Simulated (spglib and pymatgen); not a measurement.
## ZrH$_{3}$NF$_{4}$: a form to analyse

This cell was written in a non-standard basis with a shifted origin.

```yaml
crystal:
  lattice:
    - [-2.35857, 7.84460, 0.00000]
    - [6.14675, 0.00000, 0.00000]
    - [-1.68368, -4.55968, -7.77627]
  atoms:
    - { symbol: F, position: [0.35112, 0.35747, 0.75664] }
    - { symbol: F, position: [0.21072, 0.05937, 0.16414] }
    - { symbol: F, position: [0.54842, 0.77217, 0.41974] }
    - { symbol: F, position: [0.24052, 0.05347, 0.88774] }
    - { symbol: F, position: [0.80122, 0.75237, 0.99944] }
    - { symbol: F, position: [0.61022, 0.07887, 0.86514] }
    - { symbol: F, position: [0.82512, 0.41487, 0.79584] }
    - { symbol: F, position: [0.92332, 0.11097, 0.60834] }
    - { symbol: F, position: [0.25742, 0.71917, 0.67964] }
    - { symbol: F, position: [0.25292, 0.66137, 0.94414] }
    - { symbol: F, position: [0.96552, 0.71297, 0.38834] }
    - { symbol: F, position: [0.91882, 0.05317, 0.87284] }
    - { symbol: F, position: [0.56602, 0.69347, 0.68734] }
    - { symbol: F, position: [0.37502, 0.01997, 0.55304] }
    - { symbol: F, position: [0.93572, 0.71887, 0.66474] }
    - { symbol: F, position: [0.62782, 0.00017, 0.13274] }
    - { symbol: H, position: [0.03892, 0.62537, 0.21724] }
    - { symbol: H, position: [0.61562, 0.63567, 0.22154] }
    - { symbol: H, position: [0.75342, 0.38177, 0.48964] }
    - { symbol: H, position: [0.03052, 0.40417, 0.07524] }
    - { symbol: H, position: [0.14572, 0.36817, 0.47724] }
    - { symbol: H, position: [0.64402, 0.43717, 0.09654] }
    - { symbol: H, position: [0.56062, 0.13667, 0.33094] }
    - { symbol: H, position: [0.13732, 0.14697, 0.33524] }
    - { symbol: H, position: [0.24292, 0.63837, 0.21734] }
    - { symbol: H, position: [0.93332, 0.13397, 0.33514] }
    - { symbol: H, position: [0.42282, 0.39057, 0.06284] }
    - { symbol: H, position: [0.53222, 0.33517, 0.45594] }
    - { symbol: N, position: [0.55502, 0.52417, 0.09774] }
    - { symbol: N, position: [0.09452, 0.58797, 0.13874] }
    - { symbol: N, position: [0.08172, 0.18437, 0.41374] }
    - { symbol: N, position: [0.62122, 0.24817, 0.45474] }
    - { symbol: Zr, position: [0.03592, 0.78957, 0.93654] }
    - { symbol: Zr, position: [0.50922, 0.73857, 0.90524] }
    - { symbol: Zr, position: [0.66702, 0.03377, 0.64724] }
    - { symbol: Zr, position: [0.14032, 0.98277, 0.61594] }
```

**Question.** Find the space group, the conventional cell and the occupied Wyckoff positions.

**Answer.** Triclinic, point group -1, Pearson symbol aP36; the primitive cell holds 36 atoms. Sites, in one of the equivalent choices of origin:

Space group P-1 (No. 2); a = 6.1467 Å, b = 8.1915 Å, c = 8.7000 Å, α = 106.97°, β = 104.00°, γ = 106.73°

```tsv
atom	site	symmetry	x	y	z
Zr	2i	1	0.2431	0.2875	0.8397
Zr	2i	1	0.7766	0.2079	0.1290
H	2i	1	0.2810	0.8566	0.2990
H	2i	1	0.1889	0.7863	0.4411
H	2i	1	0.2693	0.2644	0.3203
H	2i	1	0.1958	0.4178	0.4453
H	2i	1	0.7982	0.0098	0.5590
H	2i	1	0.2822	0.4519	0.2866
N	2i	1	0.1835	0.3546	0.3215
N	2i	1	0.1607	0.8561	0.3625
F	2i	1	0.3962	0.0668	0.0889
F	2i	1	0.7425	0.3168	0.3565
F	2i	1	0.2853	0.2347	0.6121
F	2i	1	0.4296	0.7659	0.0966
F	2i	1	0.4442	0.4591	0.1115
F	2i	1	0.1073	0.4969	0.8321
F	2i	1	0.0091	0.2174	0.9804
F	2i	1	0.8570	0.0101	0.2232
```

Coordinates from mp-24508 of the Materials Project (computed, not measured). Analysis: spglib and pymatgen, 0.01 Å.
